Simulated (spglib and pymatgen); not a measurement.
## ZrCoRe: a form to analyse

The cell below is in an arbitrary setting: basis, origin, orientation and order of atoms are not standard.

```
ZrCoRe
1.0
    8.39509    -4.37051     2.65409
   -1.03087    -2.26218     4.47875
   -3.53891    -3.67351     0.25931
Co Re Zr
4 4 4
Direct
  0.04386   0.23391   0.42917
  0.80540   0.81229   0.01607
  0.80540   0.30709   0.01607
  0.56694   0.71083   0.95225
  0.30540   0.13993   0.35559
  0.80540   0.30377   0.52791
  0.30540   0.13850   0.86093
  0.30540   0.63602   0.86093
  0.11282   0.82873   0.17057
  0.49798   0.44357   0.55573
  0.62698   0.98030   0.35327
  0.98382   0.62346   0.71011
```

**Question.** Determine the space group and list the independent atoms.

**Answer.** Orthorhombic, point group mm2, Pearson symbol oS24; the primitive cell holds 12 atoms. Sites, in one of the equivalent choices of origin:

Space group Amm2 (No. 38); a = 8.3986 Å, b = 5.1224 Å, c = 8.8376 Å, α = 90.00°, β = 90.00°, γ = 90.00°

```csv
atom,site,symmetry,x,y,z
Zr,4c,.m.,0.3216,0.0000,0.3303
Zr,4c,.m.,0.1926,0.0000,0.6646
Co,4c,.m.,0.2615,0.0000,0.0008
Co,4e,m..,0.5000,0.2526,0.0882
Re,2b,mm2,0.5000,0.5000,0.3322
Re,4d,m..,0.0000,0.2488,0.4157
Re,2a,mm2,0.0000,0.0000,0.1684
```

The structure is the DFT-relaxed one (GGA, GGA+U or r2SCAN) of Materials Project entry mp-1215322. Analysis: spglib and pymatgen, 0.01 Å.
